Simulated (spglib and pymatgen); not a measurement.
Space group Pnma (No. 62); a = 7.0721 Å, b = 3.5959 Å, c = 8.3592 Å, α = β = γ = 90.00°

| atom | site | symmetry | x | y | z |
|---|---|---|---|---|---|
| Zr | 4c | .m. | 0.0466 | 0.2500 | 0.3323 |
| Ge | 4c | .m. | 0.2476 | 0.7500 | 0.1395 |
| Mo | 4c | .m. | 0.1281 | 0.2500 | 0.9400 |

Do the factor-group analysis of the Γ-point phonons.

Point group mmm, 12 atoms in the primitive cell, 36 modes. Γ = 6Ag + 3B1g + 6B2g + 3B3g + 3Au + 6B1u + 3B2u + 6B3u. Acoustic: B1u + B2u + B3u. IR active: 5B1u + 2B2u + 5B3u. Raman active: 6Ag + 3B1g + 6B2g + 3B3g. Silent: 3Au. (Labels as in phonopy's character tables, standard setting.)

Can this crystal be polar, piezoelectric or chiral, and how many independent tensor components has it?


| Property | Result |
|---|---|
| Point group | mmm |
| Centre of inversion | yes |
| Chiral (Sohncke) group | no |
| Spontaneous polarisation | forbidden |
| Dielectric tensor | 3 independent; non-zero ε11, ε22, ε33 |
| Piezoelectric tensor | all zero |
| Elastic tensor | 9 independent; non-zero C11, C12, C13, C22, C23, C33, C44, C55, C66 |

(Cartesian frame: a along x, b in the xy plane; Voigt indices.)

The structure is the DFT-relaxed one (GGA, GGA+U or r2SCAN) of Materials Project entry mp-1102693. Analysis: spglib and pymatgen, 0.01 Å.
